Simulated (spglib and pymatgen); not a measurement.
Space group F-43m (No. 216); a = b = c = 7.990 Å, α = β = γ = 90.00°

```tsv
atom	site	symmetry	x	y	z
Ca	4d	-43m	0.7500	0.7500	0.7500
Sm	4a	-43m	0.0000	0.0000	0.0000
Al	16e	.3m	0.3750	0.3750	0.3750
```

Problem. What layers does a cut along (001) meet, and what is the surface unit cell?

Solution. Surface mesh 5.650 Å × 5.650 Å, angle 90.0°, area 31.92 Å². The stacking repeats (up to a lateral shift) every 3.995 Å. Layers (atoms within 0.1 Å grouped), per mesh:

| layer | height (Å) | atoms | gap to next (Å) |
|---|---|---|---|
| 1 | 0.00 | Al2 | 1.00 |
| 2 | 1.00 | Sm | 1.00 |
| 3 | 2.00 | Al2 | 1.00 |
| 4 | 3.00 | Ca | 1.00 |

The structure is the DFT-relaxed one (GGA, GGA+U or r2SCAN) of Materials Project entry mp-1227030. (spglib and pymatgen; tolerance 0.01 Å.)
